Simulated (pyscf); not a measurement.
PySCF, gas phase, ωB97X-D3(BJ)/def2-SVP geometries. MP2 and CC: frozen core, UHF for open shells. ΔMP2 is the change of the MP2 total energy from the triple- to the quadruple-zeta basis.

Question: cyclic C₂H₄AlF (SMILES [F][Al]1[CH2][CH2]1) → F–Al [singlet] + ethylene (H₂C=CH₂)
Surface: singlet. Broken: Al–C, Al–C. Formed: none. Give ΔE‡ and ΔE from CCSD(T)/def2-TZVPP + ΔMP2(QZVPP), relative to the reactant's lowest minimum found.

Answer: ΔE‡ = 23.3 kcal/mol, ΔE = -11.3 kcal/mol. Zero-point energy shifts the barrier by -0.5 kcal/mol. It is a cycloreversion, with an imaginary mode of 576i cm⁻¹. cyclic C₂H₄AlF (SMILES [F][Al]1[CH2][CH2]1) lies 24.5 kcal/mol over its isomer H₂C=CH–AlH–F (electronic energy, ωB97M-D3(BJ)). One saddle was located; it need not be the lowest between these sides. A restricted solution here is unstable towards spin polarisation, so biradical character is likely and single-reference numbers are less safe. The CCSD(T) − MP2 part came from the unnamed code, without density fitting, on the same reference.
